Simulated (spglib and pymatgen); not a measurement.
# Li6OsN4 in P4₂/nmc

Space group P4₂/nmc, origin choice 1 (No. 137); a = 6.689 Å, b = 6.689 Å, c = 4.767 Å, α = 90.00°, β = 90.00°, γ = 90.00°

```
atom  site  symmetry       x       y       z
----  ----  --------  ------  ------  ------
Li      4d      2mm.  0.5000  0.0000  0.1092
Li      8f       ..2  0.2895  0.2895  0.0000
Os      2a      -4m2  0.0000  0.0000  0.0000
N       8g       .m.  0.0000  0.2534  0.1693
```

**Question.** How many optical modes are there at Γ, of which symmetry, and which show in IR and Raman spectra?

**Answer.** Point group 4/mmm, 22 atoms in the primitive cell, 66 modes. Γ = 4A1g + 3A2g + 6B1g + 2B2g + 9Eg + 2A1u + 6A2u + 3B1u + 4B2u + 9Eu. Acoustic: A2u + Eu. IR active: 5A2u + 8Eu. Raman active: 4A1g + 6B1g + 2B2g + 9Eg. Silent: 3A2g + 2A1u + 3B1u + 4B2u. (Labels as in phonopy's character tables, standard setting.)

Structure: Materials Project mp-1029826, relaxed with DFT. (spglib and pymatgen; tolerance 0.01 Å.)
